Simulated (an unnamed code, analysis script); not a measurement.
## NaFeAs: which texture of moments is lowest: cost of one run

unnamed code; unnamed-code DFT on spinors from a typed pattern of moment directions; PBE, PAW set soft_1; PAW set soft_1. The cell holds 12 atoms.

The input, input.yaml:

```yaml
crystal:
  lattice:
    - [-3.87676772, -3.87676772, 0.0]
    - [3.87676772, -3.87676772, 0.0]
    - [0.0, 0.0, 7.32216623]
  atoms:
    - { symbol: Na, position: [0.25, 0.25, 0.3571843] }
    - { symbol: Na, position: [0.75, 0.75, 0.3571843] }
    - { symbol: Na, position: [0.25, 0.75, 0.6428157] }
[... 3 atom lines left out ...]
    - { symbol: Fe, position: [0.0, 0.5, 0.0], spin: 2.28, spin_axis: [-0.57735, 0.57735, -0.57735] }
    - { symbol: Fe, position: [0.5, 0.0, 0.0], spin: 2.28, spin_axis: [-0.57735, -0.57735, 0.57735] }
    - { symbol: As, position: [0.25, 0.75, 0.21371917] }
    - { symbol: As, position: [0.75, 0.25, 0.21371917] }
    - { symbol: As, position: [0.25, 0.25, 0.78628083] }
    - { symbol: As, position: [0.75, 0.75, 0.78628083] }
kpoints:
  mp_grid: { grid: [7, 7, 6] }
hamiltonian:
  xc: pbe
  pseudopotentials: { kind: paw, paw: { folder: soft_1 } }
scf:
  occupations: { method: fermi_dirac, width: 0.05 }
  max_iter: 120
  convergence: { dr2_threshold: 1.0e-08 }
  lower_state_search: "off"
basis:
  ecutwfc: 420.0
magnetization:
  noncollinear: true
```

On the command line:

```bash
$ dft run input.yaml --threads 2 --pin off --max-ram 5632MiB --backend cpu --events-out ev --progress --plain --runs-dir out
```

For reference, a run of the same kind (12 atoms, 64 k-points, 192 bands, 4,261 plane waves and two-component spinors; 19 SCF cycles) took 13 min and 3.9 GiB on the same hardware.

**Question.** How long does this run take on 2 threads of Arm Neoverse V1, shared host, and how much memory does it need?

A cutoff of 420 eV is a sphere of radius 10.5 Å⁻¹, so a cell of 220 Å³ holds about V·G³/6π² = 4,301 plane waves. Symmetry cuts the 7×7×6 mesh from 294 to 40 points. The run has 40 k-points, 192 bands, 4,261 plane waves and two-component spinors. Taking the work of a cycle as k-points × spins × bands × plane waves, that is 0.62 times the reference, or 8.2 min at the reference's 19 cycles. The run needed 24 SCF cycles, which makes it about 10 min. One copy of the wavefunctions takes 0.98 GiB at 16 bytes a coefficient, against 1.6 GiB in the reference; grids, projectors and work arrays come on top. Measured: about 8.4 min, with a peak of 2.9 GiB. The estimate holds within 25 %.

[Logs and program files are shortened in this print: banners, set-up blocks, solver, clock and traceback lines can be left out without a mark of their own.]

[Logs are printed without paths, hosts, clocks, repeated set-up lines and the standing remarks that a program may print on its own settings, such as how far it seeks lower states.]

[Hosts, paths, dates, database ids (printed as entryN), source tags and the programs' standing remarks are cut or masked in the printed files.]
